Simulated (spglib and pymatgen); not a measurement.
Film: V4GaS8, F-43m (No. 216), a = b = c = 9.7085 Å, α = β = γ = 90.00°.

Substrate: CaF2, Fm-3m (No. 225), a = b = c = 5.5160 Å, α = β = γ = 90.00°; face (111).

**Question.** How well do low-index faces of V4GaS8 match CaF2 (111)? Give a small common cell within about 3 % in length and 1 % in angle.

**Answer.** This is not unique; one that fits is lattice matching after Zur and McGill, cells up to 250 Å², about 3 % in length and 1 % in angle, strain as put on the film; geometry alone, chemistry at the interface ignored.

| film face | film meshes | substrate meshes | area (Å²) | side 1 (Å) | side 2 (Å) | angle (°) | strain 1 (%) | strain 2 (%) |
|---|---|---|---|---|---|---|---|---|
| (001) | 4 | 14 | 184.5 | 6.76 | 27.30 | 90.0 | -1.6 | -0.6 |
| (110) | 2 | 10 | 131.8 | 6.76 | 19.50 | 90.0 | -1.6 | +0.4 |
| (111) | 1 | 3 | 39.5 | 6.76 | 6.76 | 60.0 | -1.6 | -1.6 |
| (211) | none | – | – | – | – | – | – | – |

CaF2: The structure is the DFT-relaxed one (GGA, GGA+U or r2SCAN) of Materials Project entry mp-2741.

Coordinates from mp-4474 of the Materials Project (computed, not measured). Analysis: spglib and pymatgen, 0.01 Å.
